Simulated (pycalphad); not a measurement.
Computed with pycalphad from the COST 507 light-alloy database (1999), at 1 atm. No gas phase is included, though pure Mg would boil below 1650 K. The database dates from 1999; later assessments differ in places, in temperatures and in the compounds included. The system is extrapolated from its subsystems; higher-order compounds may be missing. Diffusion is slow at the low end, where real alloys seldom reach equilibrium.

## Mg-14.32Mn-10.99Cr (wt.%): equilibrium cooling sequence

```csv
T (K),phases above,phases below
1168.0,bcc + liquid,bcc + CR3MN5 + liquid
923.2,bcc + CR3MN5 + liquid,bcc + CR3MN5 + hcp
```

Changes were sought between steps of 25 K, so a narrower field can be missed. At the top of the range, 1650 K, the alloy is not yet fully liquid: it holds liquid + bcc.

Database names, with the compositions (at.%) that they take in these runs: CR3MN5: Mn 62 Cr 38.
